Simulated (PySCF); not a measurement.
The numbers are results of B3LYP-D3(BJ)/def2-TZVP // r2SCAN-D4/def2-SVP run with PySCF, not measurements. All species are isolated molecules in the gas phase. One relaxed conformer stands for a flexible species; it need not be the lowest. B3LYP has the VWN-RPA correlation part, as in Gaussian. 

Reference species: [Cd(OCH3)(Br)] (neutral, multiplicity 1).

| Quantity | Result |
|---|---|
| charge on the central atom (Mulliken) | 0.79 e |
| HOMO | -7.25 eV |
| LUMO | -2.24 eV |
| mean distance from the central atom to its bonded neighbours | 2.187 Å |

Changed species: [Cd(OCH3)2] (0 of 2 OCH3 replaced by Br; the reference has 1 of 2 OCH3 replaced by Br).

What does the change do to the charge on the central atom (Mulliken), HOMO, LUMO and mean distance from the central atom to its bonded neighbours?

the charge on the central atom (Mulliken) rises by 0.07 e, to 0.86 e; the HOMO increases by 0.28 eV, to -6.97 eV; the LUMO goes up by 0.41 eV, to -1.83 eV; the mean distance from the central atom to its bonded neighbours decreases by 0.221 Å, to 1.966 Å.
